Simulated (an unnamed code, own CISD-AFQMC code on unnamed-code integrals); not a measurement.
H4Si2, SMILES `[SiH2]=[SiH2]` (charge 0, multiplicity 1).

Z-matrix (Å, degrees):
```
Si
H 1 1.4789
H 1 1.4789 2 112.47
Si 1 2.1599 2 119.18 3 -146.66
H 4 1.4789 1 119.18 2 -180.00
H 4 1.4789 5 112.47 1 -146.65
```
Charge 0, spin multiplicity 1.

Frozen-core energies in cc-pVDZ from the unnamed code at a geometry from B3LYP-D3(BJ)/def2-TZVP; the HF reference has <S^2> = 0.00 (restricted, and unstable towards unrestricted orbitals) and the T1 diagnostic is 0.017.

| level | energy (Ha) |
|---|---|
| HF | -580.11253 |
| MP2 | -580.31380 |
| CCSD | -580.35754 |

Estimate the energies of CCSD(T), CCSDT, phaseless AFQMC, CISD trial (own CISD-AFQMC code on the unnamed code integrals; ±0.39 mHa) and CCSDT(Q), and give each level's difference from CCSDT(Q).


```csv
level,energy (Ha),difference from CCSDT(Q) (mHa)
MP2,-580.31380,55.20
CCSD,-580.35754,11.46
CCSD(T),-580.36687,2.13
CCSDT,-580.36838,0.62
"phaseless AFQMC, CISD trial (own CISD-AFQMC code on the unnamed code integrals; ±0.39 mHa)",-580.36876,0.24
CCSDT(Q),-580.36900,0.00
```
